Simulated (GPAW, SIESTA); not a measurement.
A SIESTA input for a self-consistent single point of SrAl₂ (P1, 6 atoms in the cell) (DFT, GGA PBEsol, numerical atomic orbitals DZP, PseudoDojo PBEsol standard norm-conserving potentials (rewritten from UPF to PSML)):

```
# files in the folder: Sr.psml Al.psml (PseudoDojo PBEsol standard)
SystemName  SrAl2
SystemLabel SrAl2

NumberOfAtoms                6
NumberOfSpecies              2
%block ChemicalSpeciesLabel
  1 38 Sr
  2 13 Al
%endblock ChemicalSpeciesLabel
LatticeConstant              1.0 Ang
%block LatticeVectors
     0.000000000    4.128745000    4.128745000
     4.128745000    0.000000000    4.128745000
     4.128745000    4.128745000    0.000000000
%endblock LatticeVectors
AtomicCoordinatesFormat      Ang
%block AtomicCoordinatesAndAtomicSpecies
    -0.007894160    0.013587700   -0.066196169  1
     2.078096448    2.080412674    2.130089734  1
     5.146472385    5.171203568    5.123912922  2
     5.194902564    3.123110709    3.078396401  2
     3.064234805    3.033004978    5.188057105  2
     3.103536329    5.158032871    3.125088378  2
%endblock AtomicCoordinatesAndAtomicSpecies

XC.functional                GGA
XC.authors                   PBEsol
PAO.BasisSize                DZP
PAO.EnergyShift              0.005 Ry
MeshCutoff                   300 Ry
%block kgrid.MonkhorstPack
    4   0   0  0.0
    0   4   0  0.0
    0   0   4  0.0
%endblock kgrid.MonkhorstPack
OccupationFunction           MP
OccupationMPOrder            0
ElectronicTemperature        1160.45 K

MaxSCFIterations             150
SCF.Mixer.Method             Pulay
SCF.Mixer.Weight             0.1
SCF.Mixer.History            8
SCF.DM.Tolerance             1.0E-05
Diag.ParallelOverK           true
WriteForces                  true
```

**Question.** Translate this input to GPAW.

**Answer.** This is the input that was run; spellings and numerical settings could be chosen otherwise.

```python
from ase import Atoms
from ase.units import GPa
from gpaw import GPAW

atoms = Atoms(['Sr', 'Sr', 'Al', 'Al', 'Al', 'Al'],
              cell=[[0.000000, 4.128745, 4.128745],
                    [4.128745, 0.000000, 4.128745],
                    [4.128745, 4.128745, 0.000000]],
              scaled_positions=[[-0.005415, -0.010618, 0.008706],
                                [0.258239, 0.257678, 0.245646],
                                [0.623512, 0.617522, 0.628976],
                                [0.121902, 0.623699, 0.634529],
                                [0.624503, 0.632067, 0.110104],
                                [0.627259, 0.129651, 0.622039]],
              pbc=True)

calc = GPAW(mode={'name': 'pw', 'ecut': 550},
            xc='PBEsol',
            kpts={'size': (4, 4, 4), 'gamma': True},
            occupations={'name': 'methfessel-paxton', 'width': 0.1, 'order': 0},
            nbands=-10,
            convergence={'density': 1e-05, 'energy': 1e-05},
            symmetry={'symmorphic': False, 'tolerance': 0.0005},
            maxiter=100,
            txt='-')

atoms.calc = calc

energy = atoms.get_potential_energy()
print('Energy (eV):', round(energy, 6))
forces = atoms.get_forces()
print('Forces (eV/Ang):')
print(forces.round(5))
stress = atoms.get_stress()
print('Stress (GPa, Voigt):', (stress / GPa).round(4))
```

Basis, cutoffs, solver keys and any potentials are the target program's own. This input uses DFT PBEsol, plane waves, GPAW PAW datasets PBEsol (made by gpaw-setup).

The starting cell comes from a database of computed structures (which also holds hypothetical and non-ambient phases and stackings), without a prior relaxation at this level. Its atoms were displaced at random from the sites of space group no. 227.
